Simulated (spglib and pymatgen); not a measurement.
# Pr4As3 in I-43d

```cif
data_As12Pr16
_chemical_formula_sum 'Pr16 As12'
_space_group_name_H-M_alt 'I-43d'
_space_group_IT_number 220
_space_group_name_Hall 'I -4bd 2c 3'
_cell_length_a 9.10280
_cell_length_b 9.10280
_cell_length_c 9.10280
_cell_angle_alpha 90.000
_cell_angle_beta 90.000
_cell_angle_gamma 90.000
loop_
_atom_site_label
_atom_site_type_symbol
_atom_site_symmetry_multiplicity
_atom_site_Wyckoff_symbol
_atom_site_fract_x
_atom_site_fract_y
_atom_site_fract_z
_atom_site_occupancy
Pr1 Pr 16 c 0.06631 0.06631 0.06631 1
As1 As 12 a 0.00000 0.25000 0.37500 1
```

### Question
Do the factor-group analysis of the Γ-point phonons.

### Answer
Point group -43m, 14 atoms in the primitive cell, 42 modes. Γ = A1 + 2A2 + 3E + 5T1 + 6T2. Acoustic: T2. IR active: 5T2. Raman active: A1 + 3E + 5T2. Silent: 2A2 + 5T1. (Labels as in phonopy's character tables, standard setting.)

Coordinates from mp-2365 of the Materials Project (computed, not measured). Worked out with spglib and pymatgen to 0.01 Å.
